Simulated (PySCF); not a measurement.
Gas-phase reaction: 4 (CH3)3SiH = 4 ethylsilane + C4H8 (trans-2-butene)

Computed with PySCF and rigid-rotor harmonic-oscillator thermochemistry at 1 bar. † marks an energy on the PBE0/def2-TZVP geometry and frequencies; other levels use their own. 6-31G* has spherical d functions here. All species are closed-shell singlets. The harmonic model lacks anharmonicity and excited electronic states, which grow with temperature; levels with a mode under 35 cm⁻¹ are left out. Internal rotation in (CH3)3SiH, ethylsilane, C4H8 (trans-2-butene) is treated as a harmonic vibration of one conformer, which makes the entropy rough.

ΔH° and ΔS° at 298 K: BLYP/def2-TZVP† 387 kJ, 159 J/K; HF/6-31G* 356 kJ, 158 J/K; PBE0/def2-SVP† 399 kJ, 159 J/K; PBE0/def2-TZVP 442 kJ, 159 J/K.

**Question.** With the heat capacities included, give log10 K (1 bar) at 600, 1000, 1600, 2000, 2500 K from BLYP/def2-TZVP†, HF/6-31G*, PBE0/def2-SVP†, PBE0/def2-TZVP.

**Answer.** 
```csv
T (K),BLYP/def2-TZVP†,HF/6-31G*,PBE0/def2-SVP†,PBE0/def2-TZVP
600,-25.8,-23.1,-26.9,-30.6
1000,-12.9,-11.3,-13.5,-15.8
1600,-5.8,-4.8,-6.2,-7.5
2000,-3.4,-2.7,-3.7,-4.8
2500,-1.5,-1.0,-1.8,-2.7
```
